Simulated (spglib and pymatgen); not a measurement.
Simulated powder pattern, Fe Kα, λ = 1.93735 Å (kinematic, ideal powder, no thermal factors, no anomalous dispersion; the 14 strongest lines at most, above 1 %, up to 2θ = 90°):

```
2θ (°)  I/Imax (%)
------  ----------
25.55          2.3
36.44          4.6
47.20           15
47.51          100
52.49          4.0
54.43           13
59.26           23
61.06           15
77.41          2.7
79.01          5.9
83.10          6.4
84.90           15
88.03           21
88.72          3.3
```

Question: Which structure gives this pattern?
A) Ta2Ni, I4/mcm (No. 140), a = b = 6.1962 Å, c = 4.8392 Å, α = β = γ = 90.00°
B) TaS2, R-3m, hexagonal axes (No. 166), a = b = 3.3834 Å, c = 19.0542 Å, α = β = 90.00°, γ = 120.00°
C) TaNi3, Pmmn, origin choice 1 (No. 59), a = 4.2069 Å, b = 5.0674 Å, c = 4.5083 Å, α = β = γ = 90.00°
D) TaS2, Fmm2 (No. 42), a = 3.3435 Å, b = 22.8620 Å, c = 5.7915 Å, α = β = γ = 90.00°

Answer: A, Ta2Ni, I4/mcm (No. 140), a = b = 6.1962 Å, c = 4.8392 Å, α = β = γ = 90.00°

Other candidates: TaNi3, DFT-relaxed, Materials Project mp-891; TaS2, DFT-relaxed, Materials Project mp-555037; TaS2, DFT-relaxed, Materials Project mp-1411.

The structure is the DFT-relaxed one (GGA, GGA+U or r2SCAN) of Materials Project entry mp-1867. (spglib and pymatgen; tolerance 0.01 Å.)
